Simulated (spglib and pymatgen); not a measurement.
Simulated powder pattern, Cu Kα, λ = 1.54184 Å (kinematic, ideal powder, no thermal factors, no anomalous dispersion; the 14 strongest lines at most, above 1 %, up to 2θ = 90°):

```csv
2θ (°),I/Imax (%)
10.82,14
19.53,23
25.96,19
32.69,100
34.11,51
37.63,16
38.52,34
39.66,23
40.84,41
48.01,23
57.39,21
58.23,15
67.58,20
69.90,13
```

Q: To which candidate does the pattern belong?
(A) PrPIr, I4₁md (No. 109), a = b = 4.1385 Å, c = 14.1764 Å, α = β = γ = 90.00°
(B) PrGe2Ir, Immm (No. 71), a = 4.4193 Å, b = 9.0913 Å, c = 16.3515 Å, α = β = γ = 90.00°
(C) PrGeIr, Pnma (No. 62), a = 7.3968 Å, b = 4.4976 Å, c = 7.2590 Å, α = β = γ = 90.00°
(D) PrSbIr, Pnma (No. 62), a = 7.4700 Å, b = 4.5960 Å, c = 7.9783 Å, α = β = γ = 90.00°

A: B, PrGe2Ir, Immm (No. 71), a = 4.4193 Å, b = 9.0913 Å, c = 16.3515 Å, α = β = γ = 90.00°

Other candidates: PrPIr, DFT-relaxed, Materials Project mp-12921; PrGeIr, DFT-relaxed, Materials Project mp-1103320; PrSbIr, DFT-relaxed, Materials Project mp-1209285.

Coordinates from mp-1188330 of the Materials Project (computed, not measured). (spglib and pymatgen; tolerance 0.01 Å.)
